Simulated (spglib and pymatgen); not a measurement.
Film: Cs2KMnF6, I4/mmm (No. 139), a = b = 6.4221 Å, c = 9.5058 Å, α = β = γ = 90.00°.

Substrate: MgO, Fm-3m (No. 225), a = b = c = 4.1940 Å, α = β = γ = 90.00°; face (111).

Find a small coincidence cell for low-index faces of Cs2KMnF6 on MgO (111), and its misfit.

This is not unique; one that fits is lattice matching after Zur and McGill, cells up to 250 Å², about 3 % in length and 1 % in angle, strain as put on the film; geometry alone, chemistry at the interface ignored.

| film face | film meshes | substrate meshes | area (Å²) | side 1 (Å) | side 2 (Å) | angle (°) | strain 1 (%) | strain 2 (%) |
|---|---|---|---|---|---|---|---|---|
| (001) | 5 | 27 | 205.6 | 8.90 | 23.54 | 79.1 | -2.0 | +1.7 |
| (100) | none | – | – | – | – | – | – | – |
| (110) | 5 | 27 | 205.6 | 8.90 | 23.54 | 79.1 | -2.0 | -2.7 |
| (101) | none | – | – | – | – | – | – | – |

MgO: Coordinates from mp-1265 of the Materials Project (computed, not measured).

The structure is the DFT-relaxed one (GGA, GGA+U or r2SCAN) of Materials Project entry mp-560861. Analysis: spglib and pymatgen, 0.01 Å.
